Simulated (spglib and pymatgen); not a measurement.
Space group P3 (No. 143); a = b = 5.031 Å, c = 13.332 Å, α = β = 90.00°, γ = 120.00°

```json
[
 {"atom": "Mn", "site": "1c", "symmetry": "3..", "x": "0.6667", "y": "0.3333", "z": "0.2164"},
 {"atom": "Mn", "site": "1a", "symmetry": "3..", "x": "0.0000", "y": "0.0000", "z": "0.2161"},
 {"atom": "Mn", "site": "1a", "symmetry": "3..", "x": "0.0000", "y": "0.0000", "z": "0.8480"},
 {"atom": "Mn", "site": "1c", "symmetry": "3..", "x": "0.6667", "y": "0.3333", "z": "0.8475"},
 {"atom": "Bi", "site": "1b", "symmetry": "3..", "x": "0.3333", "y": "0.6667", "z": "0.0313"},
 {"atom": "Bi", "site": "1b", "symmetry": "3..", "x": "0.3333", "y": "0.6667", "z": "0.3837"},
 {"atom": "Bi", "site": "1b", "symmetry": "3..", "x": "0.3333", "y": "0.6667", "z": "0.6796"},
 {"atom": "N", "site": "1a", "symmetry": "3..", "x": "0.0000", "y": "0.0000", "z": "0.5356"},
 {"atom": "O", "site": "3d", "symmetry": "1", "x": "0.3336", "y": "0.0431", "z": "0.9241"},
 {"atom": "O", "site": "3d", "symmetry": "1", "x": "0.2913", "y": "0.1471", "z": "0.5356"},
 {"atom": "O", "site": "3d", "symmetry": "1", "x": "0.3328", "y": "0.0325", "z": "0.2994"},
 {"atom": "O", "site": "3d", "symmetry": "1", "x": "0.3336", "y": "0.2915", "z": "0.1404"},
 {"atom": "O", "site": "3d", "symmetry": "1", "x": "0.3327", "y": "0.3008", "z": "0.7651"}
]
```

**Question.** Which reflections appear in the electron diffraction pattern down [210]?

**Answer.** one of each Friedel pair, out to 0.60 1/Å (kinematic intensities, thin crystal, no double diffraction; above 0.5 % of the strongest):

```tsv
hkl	g (1/Å)	d (Å)	I (%)
001	0.075	13.332	9.0
002	0.150	6.666	20
005	0.375	2.666	1.4
1 -2 0	0.398	2.516	100
1 -2 -1	0.405	2.472	1.8
1 -2 2	0.425	2.354	3.0
1 -2 -2	0.425	2.354	13
006	0.450	2.222	56
1 -2 3	0.457	2.189	45
1 -2 -3	0.457	2.189	1.5
1 -2 4	0.498	2.008	3.2
1 -2 -4	0.498	2.008	3.0
007	0.525	1.905	7.6
1 -2 5	0.547	1.830	24
1 -2 -5	0.547	1.830	83
008	0.600	1.666	18
```

Structure: Materials Project mp-559323, relaxed with DFT. (spglib and pymatgen; tolerance 0.01 Å.)
